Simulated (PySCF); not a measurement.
Gas-phase reaction: 2 SiH + Si2H6 ⇌ 4 SiH2

Computed with PySCF and rigid-rotor harmonic-oscillator thermochemistry at 1 bar. † marks an energy on the PBE0/def2-TZVP geometry and frequencies; other levels use their own. MP2 and CCSD(T) freeze the core. Open shells (unrestricted): SiH (multiplicity 2, electronic degeneracy 4); the rest are closed-shell singlets. Spin-orbit splitting is ignored; it lowers the true energy and changes the entropy of SiH. MP2 isn't extrapolated to the basis-set limit; its ΔH°(298 K) is 287.3 kJ in def2-SVP and 281.3 kJ in def2-TZVPP. CCSD(T) isn't extrapolated to the basis-set limit; its ΔH°(298 K) is 252.4 kJ in def2-SVP and 256.0 kJ in def2-TZVPP. The harmonic model lacks anharmonicity and excited electronic states, which grow with temperature; levels with a mode under 35 cm⁻¹ are left out. Internal rotation in Si2H6 is treated as a harmonic vibration of one conformer, which makes the entropy rough.

| level | ΔE electronic, kJ | ΔH°(298 K), kJ | ΔS°(298 K), J/K | ΔG°(2500 K), kJ |
|---|---|---|---|---|
| CCSD(T)/def2-SVP† | 275 | 252 | 159 | -102 |
| HF/def2-TZVP† | 339 | 316 | 159 | -38 |
| MP2/def2-SVP† | 310 | 287 | 159 | -67 |
| PBE/def2-SVP | 305 | 282 | 158 | -70 |
| PBE0/def2-SVP† | 322 | 299 | 159 | -55 |
| ωB97X-V/def2-TZVP† | 301 | 278 | 159 | -76 |
ΔH° is lowest at CCSD(T)/def2-SVP† and highest at HF/def2-TZVP†. No reference value is set beside these.
